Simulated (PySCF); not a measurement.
Level of theory: PBE-D3(BJ)/def2-TZVP // PBE0-D3(BJ)/def2-SVP (PySCF 2.14.0). Isolated molecules, 0 K electronic values unless said otherwise. Excitations are Tamm–Dancoff values on a coarser integration grid. The basis has no diffuse functions, so Rydberg states are missing or too high.

Reference species: [Ga(CH3)3(NH3)] (neutral, multiplicity 1).

```yaml
S1 excitation (TDA): 4.70 eV
HOMO–LUMO gap: 4.67 eV
HOMO: -5.50 eV
S1 oscillator strength: 0.008
```

After one change: the S1 excitation (TDA) falls by 1.39 eV; the HOMO–LUMO gap drops by 1.36 eV; the HOMO falls by 0.58 eV; the S1 oscillator strength hardly moves.

Task: Which change was made? The new species is one of these.
A. [Ga(CH3)3(H2S)]
B. [Ga(CH3)3(O(CH3)2)]
C. [Ga(CH3)3(CO)]
D. [Ga(CH3)3(H2O)]

Result: C, [Ga(CH3)3(CO)]
